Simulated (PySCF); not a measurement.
B(H)(Br)(Et) (C2H6BBr), SMILES C(BBr)C.

Coordinates come from a PBE-D3(BJ)/def2-SVP optimisation. One conformer was computed; it need not be the lowest.

These are PBE-D3(BJ)/def2-SVP in PySCF 2.14.0 values and carry that method's errors.

Frequencies are harmonic and unscaled.

Computed vibrational spectrum:
```json
[
 {"mode": "1", "ν (cm⁻¹)": "57", "IR (km/mol)": "0.1", "moving atoms (share of kinetic energy)": "H 35 %, C 31 %, B 29 %"},
 {"mode": "2", "ν (cm⁻¹)": "194", "IR (km/mol)": "0.3", "moving atoms (share of kinetic energy)": "H 67 %, C 16 %, B 12 %"},
 {"mode": "3", "ν (cm⁻¹)": "212", "IR (km/mol)": "0.3", "moving atoms (share of kinetic energy)": "H 48 %, C 30 %, B 19 %"},
 {"mode": "4", "ν (cm⁻¹)": "288", "IR (km/mol)": "3.7", "moving atoms (share of kinetic energy)": "C 52 %, H 25 %, Br 21 %"},
 {"mode": "5", "ν (cm⁻¹)": "505", "IR (km/mol)": "0.6", "moving atoms (share of kinetic energy)": "H 79 %, C 12 %"},
 {"mode": "6", "ν (cm⁻¹)": "701", "IR (km/mol)": "46.3", "moving atoms (share of kinetic energy)": "B 61 %, H 26 %"},
 {"mode": "7", "ν (cm⁻¹)": "784", "IR (km/mol)": "13.2", "moving atoms (share of kinetic energy)": "H 73 %, B 20 %"},
 {"mode": "8", "ν (cm⁻¹)": "883", "IR (km/mol)": "22.9", "moving atoms (share of kinetic energy)": "H 59 %, C 21 %, B 20 %"},
 {"mode": "9", "ν (cm⁻¹)": "935", "IR (km/mol)": "1.6", "moving atoms (share of kinetic energy)": "H 76 %, C 15 %, B 9 %"},
 {"mode": "10", "ν (cm⁻¹)": "994", "IR (km/mol)": "35.3", "moving atoms (share of kinetic energy)": "H 44 %, C 40 %, B 16 %"},
 {"mode": "11", "ν (cm⁻¹)": "1026", "IR (km/mol)": "2.1", "moving atoms (share of kinetic energy)": "H 63 %, C 23 %, B 14 %"},
 {"mode": "12", "ν (cm⁻¹)": "1078", "IR (km/mol)": "110.0", "moving atoms (share of kinetic energy)": "H 57 %, C 27 %, B 16 %"},
 {"mode": "13", "ν (cm⁻¹)": "1189", "IR (km/mol)": "3.4", "moving atoms (share of kinetic energy)": "H 77 %, C 21 %"},
 {"mode": "14", "ν (cm⁻¹)": "1289", "IR (km/mol)": "67.3", "moving atoms (share of kinetic energy)": "C 44 %, H 44 %, B 12 %"},
 {"mode": "15", "ν (cm⁻¹)": "1339", "IR (km/mol)": "10.9", "moving atoms (share of kinetic energy)": "H 91 %, C 9 %"},
 {"mode": "16", "ν (cm⁻¹)": "1351", "IR (km/mol)": "0.6", "moving atoms (share of kinetic energy)": "H 82 %, C 18 %"},
 {"mode": "17", "ν (cm⁻¹)": "1423", "IR (km/mol)": "9.5", "moving atoms (share of kinetic energy)": "H 96 %"},
 {"mode": "18", "ν (cm⁻¹)": "1430", "IR (km/mol)": "6.2", "moving atoms (share of kinetic energy)": "H 97 %"},
 {"mode": "19", "ν (cm⁻¹)": "2566", "IR (km/mol)": "97.8", "moving atoms (share of kinetic energy)": "H 91 %, B 9 %"},
 {"mode": "20", "ν (cm⁻¹)": "2904", "IR (km/mol)": "17.4", "moving atoms (share of kinetic energy)": "H 94 %"},
 {"mode": "21", "ν (cm⁻¹)": "2973", "IR (km/mol)": "32.2", "moving atoms (share of kinetic energy)": "H 97 %"},
 {"mode": "22", "ν (cm⁻¹)": "3012", "IR (km/mol)": "5.0", "moving atoms (share of kinetic energy)": "H 92 %, C 8 %"},
 {"mode": "23", "ν (cm⁻¹)": "3058", "IR (km/mol)": "17.1", "moving atoms (share of kinetic energy)": "H 91 %, C 9 %"},
 {"mode": "24", "ν (cm⁻¹)": "3062", "IR (km/mol)": "19.5", "moving atoms (share of kinetic energy)": "H 91 %, C 9 %"}
]
```
